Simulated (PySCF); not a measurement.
diethyl selenide (C4H10Se), singlet, geometry from GFN2-xTB; PySCF with CAMB3LYP/STO-3G.

Here is a job for PySCF.
```python
from pyscf import gto, scf, dft

mol = gto.Mole()
mol.atom = '''
    C     2.62892039    0.23995088   -0.51478422
    C     1.16401912    0.57806850   -0.70732806
    Se    0.02879009   -0.45852966    0.54022977
    C    -1.64661099    0.55551763    0.29044847
    C    -2.27190143    0.36080923   -1.07626607
    H     2.94412614    0.47055598    0.50108124
    H     2.80360625   -0.81927688   -0.69543420
    H     3.23817379    0.81636807   -1.20901691
    H     0.96930729    1.63217152   -0.50031535
    H     0.83921483    0.34076194   -1.72181483
    H    -1.40987483    1.60456133    0.47919061
    H    -2.30937647    0.19595360    1.07908233
    H    -2.46853572   -0.69337127   -1.25921341
    H    -1.61788681    0.73245917   -1.86215767
    H    -3.21417997    0.90374736   -1.13163449
'''
mol.basis = 'sto-3g'
mol.verbose = 4
mol.build()

mf = dft.RKS(mol)
mf.xc = 'camb3lyp'
mf.grids.atom_grid = (99, 590)
mf.grids.prune = None
mf.kernel()
```

**Question.** Write the output that PySCF gives for this input, abridged.

**Answer.** 
```
PySCF version 2.14.0

[INPUT] verbose = 4
[INPUT] num. atoms = 15
[INPUT] num. electrons = 68
[INPUT] charge = 0
[INPUT] spin (= nelec alpha-beta = 2S) = 0
[INPUT] symmetry False subgroup None
[INPUT] Mole.unit = angstrom
[INPUT] Symbol           X                Y                Z      unit          X                Y                Z       unit  Magmom
[INPUT]  1 C      2.628920390000   0.239950880000  -0.514784220000 AA    4.967939540385   0.453441446548  -0.972801189048 Bohr   0.0
[INPUT]  2 C      1.164019120000   0.578068500000  -0.707328060000 AA    2.199677340557   1.092391146238  -1.336656313620 Bohr   0.0
[INPUT]  3 Se     0.028790090000  -0.458529660000   0.540229770000 AA    0.054405385202  -0.866495477390   1.020886309637 Bohr   0.0
[INPUT]  4 C     -1.646610990000   0.555517630000   0.290448470000 AA   -3.111643804799   1.049776178067   0.548868061599 Bohr   0.0
[INPUT]  5 C     -2.271901430000   0.360809230000  -1.076266070000 AA   -4.293271484708   0.681830627915  -2.033848109462 Bohr   0.0
[INPUT]  6 H      2.944126140000   0.470555980000   0.501081240000 AA    5.563592080773   0.889221928476   0.946906309757 Bohr   0.0
[INPUT]  7 H      2.803606250000  -0.819276880000  -0.695434200000 AA    5.298047973619  -1.548208923388  -1.314180175656 Bohr   0.0
[INPUT]  8 H      3.238173790000   0.816368070000  -1.209016910000 AA    6.119261606845   1.542712069140  -2.284710839868 Bohr   0.0
[INPUT]  9 H      0.969307290000   1.632171520000  -0.500315350000 AA    1.831725308644   3.084357161115  -0.945458987416 Bohr   0.0
[INPUT] 10 H      0.839214830000   0.340761940000  -1.721814830000 AA    1.585886188373   0.643946740275  -3.253758465915 Bohr   0.0
[INPUT] 11 H     -1.409874830000   1.604561330000   0.479190610000 AA   -2.664277298618   3.032181463768   0.905539014363 Bohr   0.0
[INPUT] 12 H     -2.309376470000   0.195953600000   1.079082330000 AA   -4.364089046815   0.370298637123   2.039170069558 Bohr   0.0
[INPUT] 13 H     -2.468535720000  -0.693371270000  -1.259213410000 AA   -4.664856439506  -1.310281802942  -2.379568477280 Bohr   0.0
[INPUT] 14 H     -1.617886810000   0.732459170000  -1.862157670000 AA   -3.057362971446   1.384147228726  -3.518967997058 Bohr   0.0
[INPUT] 15 H     -3.214179970000   0.903747360000  -1.131634490000 AA   -6.073919858363   1.707834996199  -2.138479259212 Bohr   0.0

nuclear repulsion = 356.84748456463
number of shells = 30
number of NR pGTOs = 144
number of NR cGTOs = 48
basis = sto-3g
ecp = {}

******** <class 'pyscf.dft.rks.RKS'> ********
method = RKS
initial guess = minao
damping factor = 0
level_shift factor = 0
DIIS = <class 'pyscf.scf.diis.CDIIS'>
diis_start_cycle = 1
diis_space = 8
diis_damp = 0
SCF conv_tol = 1e-09
SCF conv_tol_grad = None
SCF max_cycles = 50
direct_scf = True
direct_scf_tol = 1e-13
XC library pyscf.dft.libxc version 7.1.2
    S. Lehtola, C. Steigemann, M. J. T. Oliveira, and M. A. L. Marques,  SoftwareX 7, 1–5 (2018)
XC functionals = camb3lyp
    T. Yanai, D. P. Tew, and N. C. Handy,  Chem. Phys. Lett. 393, 51 (2004)
radial grids:
    Treutler-Ahlrichs [JCP 102, 346 (1995); DOI:10.1063/1.469408] (M4) radial grids

becke partition: Becke, JCP 88, 2547 (1988); DOI:10.1063/1.454033
pruning grids: None
grids dens level: 3
symmetrized grids: False
atomic radii adjust function: <function treutler_atomic_radii_adjust>
User specified grid scheme (99, 590)
small_rho_cutoff = 0
Set gradient conv threshold to 3.16228e-05
Initial guess from minao.
tot grids = 876152
init E= -2528.50472110641
  HOMO = -0.444135548228979  LUMO = -0.1064594094334  gap/eV = 9.18864
cycle= 1 E= -2531.28291977506  delta_E= -2.78  |g|= 0.452  |ddm|= 4.49
  HOMO = -0.054610122081549  LUMO = 0.291542648199771  gap/eV = 9.41930
cycle= 2 E= -2531.38404144292  delta_E= -0.101  |g|= 0.241  |ddm|= 1.45
  HOMO = -0.157018793341368  LUMO = 0.257251266458538  gap/eV = 11.27286
cycle= 3 E= -2531.4045562273  delta_E= -0.0205  |g|= 0.0588  |ddm|= 0.456
  HOMO = -0.178311018731305  LUMO = 0.234716818003447  gap/eV = 11.23906
cycle= 4 E= -2531.40567823737  delta_E= -0.00112  |g|= 0.00476  |ddm|= 0.0839
  HOMO = -0.178347834248847  LUMO = 0.235850428306315  gap/eV = 11.27091
cycle= 5 E= -2531.40568965338  delta_E= -1.14e-05  |g|= 0.000619  |ddm|= 0.0116
  HOMO = -0.178277917571548  LUMO = 0.235880346882361  gap/eV = 11.26982
cycle= 6 E= -2531.40568980559  delta_E= -1.52e-07  |g|= 0.00023  |ddm|= 0.00144
  HOMO = -0.178252282275486  LUMO = 0.235881411233742  gap/eV = 11.26915
cycle= 7 E= -2531.40568982329  delta_E= -1.77e-08  |g|= 1.63e-05  |ddm|= 0.000341
  HOMO = -0.178251270289335  LUMO = 0.235883023598548  gap/eV = 11.26917
cycle= 8 E= -2531.40568982352  delta_E= -2.33e-10  |g|= 1.79e-06  |ddm|= 5.84e-05
  HOMO = -0.178251547511761  LUMO = 0.235883097016774  gap/eV = 11.26918
Extra cycle  E= -2531.40568982352  delta_E= 1.82e-12  |g|= 4.58e-07  |ddm|= 5.82e-06
converged SCF energy = -2531.40568982352
```
